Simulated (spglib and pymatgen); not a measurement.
Simulated powder pattern, Cu Kα1, λ = 1.54056 Å (kinematic, ideal powder, no thermal factors, no anomalous dispersion; the 14 strongest lines at most, above 1 %, up to 2θ = 90°):

```json
[
 {"2θ (°)": "25.04", "I/Imax (%)": "57"},
 {"2θ (°)": "33.11", "I/Imax (%)": "9.2"},
 {"2θ (°)": "36.54", "I/Imax (%)": "60"},
 {"2θ (°)": "37.37", "I/Imax (%)": "18"},
 {"2θ (°)": "38.15", "I/Imax (%)": "100"},
 {"2θ (°)": "47.52", "I/Imax (%)": "38"},
 {"2θ (°)": "53.26", "I/Imax (%)": "19"},
 {"2θ (°)": "54.46", "I/Imax (%)": "15"},
 {"2θ (°)": "61.40", "I/Imax (%)": "26"},
 {"2θ (°)": "61.96", "I/Imax (%)": "15"},
 {"2θ (°)": "67.92", "I/Imax (%)": "18"},
 {"2θ (°)": "69.48", "I/Imax (%)": "12"},
 {"2θ (°)": "74.13", "I/Imax (%)": "15"},
 {"2θ (°)": "82.13", "I/Imax (%)": "20"}
]
```

Q: Pick the candidate that matches the pattern.
(A) Tm2AlSi2, Immm (No. 71), a = 4.0439 Å, b = 5.6095 Å, c = 8.5437 Å, α = β = γ = 90.00°
(B) Tm2GaCo2, Immm (No. 71), a = 4.0691 Å, b = 5.2836 Å, c = 8.1163 Å, α = β = γ = 90.00°
(C) Tm(FeSi)2, I4/mmm (No. 139), a = b = 3.8525 Å, c = 9.7678 Å, α = β = γ = 90.00°
(D) Tm(CoSi)2, I4/mmm (No. 139), a = b = 3.8234 Å, c = 9.6187 Å, α = β = γ = 90.00°

A: D, Tm(CoSi)2, I4/mmm (No. 139), a = b = 3.8234 Å, c = 9.6187 Å, α = β = γ = 90.00°

Other candidates: Tm2AlSi2, DFT-relaxed, Materials Project mp-10530; Tm2GaCo2, DFT-relaxed, Materials Project mp-1206838; Tm(FeSi)2, DFT-relaxed, Materials Project mp-2938.

Coordinates from mp-3262 of the Materials Project (computed, not measured). Analysis: spglib and pymatgen, 0.01 Å.
